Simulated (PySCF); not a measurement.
Gas-phase reaction: GeF₂ + 2 Cl₂ = GeCl₄ + F₂

Computed with PySCF and rigid-rotor harmonic-oscillator thermochemistry at 1 bar. † marks an energy on the PBE0/def2-TZVP geometry and frequencies; other levels use their own. CCSD(T) freezes the core. 6-31G* has spherical d functions here. All species are closed-shell singlets. B3LYP is the form with VWN-RPA correlation. Ge: all electrons, no relativistic terms. CCSD(T) isn't extrapolated to the basis-set limit; its ΔH°(298 K) is -42.2 kJ in def2-SVP and -8.2 kJ in def2-TZVPP. The harmonic model lacks anharmonicity and excited electronic states, which grow with temperature; levels with a mode under 35 cm⁻¹ are left out.

```tsv
level	ΔE electronic, kJ	ΔH°(298 K), kJ	ΔS°(298 K), J/K	ΔG°(1000 K), kJ
B3LYP/def2-TZVP†	58	63	-166	223
BLYP/def2-TZVP†	81	86	-166	246
CCSD(T)/def2-SVP†	-47	-42	-166	118
HF/6-31G*	-9	-4	-169	159
HF/def2-TZVP†	25	30	-166	190
PBE/def2-TZVP†	30	35	-166	195
PBE0/def2-SVP†	-50	-45	-166	115
PBE0/def2-TZVP	8	13	-166	173
```
ΔH° is lowest at PBE0/def2-SVP† and highest at BLYP/def2-TZVP†. No reference value is set beside these.
